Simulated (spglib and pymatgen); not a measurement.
Cs₂CoBr₄: one structure

```cif
data_Br16Co4Cs8
_chemical_formula_sum 'Cs8 Co4 Br16'
_space_group_name_H-M_alt 'Pnma'
_space_group_IT_number 62
_space_group_name_Hall '-P 2ac 2n'
_cell_length_a 10.26228
_cell_length_b 7.74277
_cell_length_c 13.56964
_cell_angle_alpha 90.000
_cell_angle_beta 90.000
_cell_angle_gamma 90.000
loop_
_space_group_symop_operation_xyz
  'x, y, z'
  '-x, -y, -z'
  '-x+1/2, -y, z+1/2'
  'x+1/2, y, -z+1/2'
  'x+1/2, -y+1/2, -z+1/2'
  '-x+1/2, y+1/2, z+1/2'
  '-x, y+1/2, -z'
  'x, -y+1/2, z'
loop_
_atom_site_label
_atom_site_type_symbol
_atom_site_symmetry_multiplicity
_atom_site_Wyckoff_symbol
_atom_site_fract_x
_atom_site_fract_y
_atom_site_fract_z
_atom_site_occupancy
Cs1 Cs 4 c 0.01808 0.75000 0.17036 1
Cs2 Cs 4 c 0.13303 0.25000 0.40633 1
Co1 Co 4 c 0.23413 0.25000 0.07899 1
Br1 Br 8 d 0.17767 0.00266 0.65450 1
Br2 Br 4 c 0.00182 0.25000 0.09924 1
Br3 Br 4 c 0.18331 0.75000 0.41324 1
```

Which lines does a powder of this crystal give with Cu Kα radiation (λ = 1.54184 Å)?

Simulated powder pattern, Cu Kα, λ = 1.54184 Å (kinematic, ideal powder, no thermal factors, no anomalous dispersion; the 30 strongest lines at most, above 1 %, up to 2θ = 90°):

```tsv
2θ (°)	I/Imax (%)	hkl
19.43	19	(112)
21.79	13	(211)
22.77	46	(013)
22.97	61	(020)
26.27	94	(004)+(203)
26.51	16	(022)
26.88	100	(301)
27.70	25	(104)
27.92	75	(122)
28.89	21	(220)
29.29	31	(311)
29.65	73	(221)
30.05	23	(114)
31.65	43	(123)
31.82	21	(222)
32.83	51	(303)
35.17	51	(223)+(024)
35.64	22	(321)
39.17	14	(314)
46.50	21	(026)
46.94	36	(040)
48.40	12	(017)
49.97	21	(226)
50.80	12	(521)
52.21	29	(522)
53.51	18	(514)
54.52	15	(523)
54.58	24	(044)+(243)
54.92	26	(341)
58.46	19	(343)
```

Coordinates from mp-1214168 of the Materials Project (computed, not measured). Analysis: spglib and pymatgen, 0.01 Å.
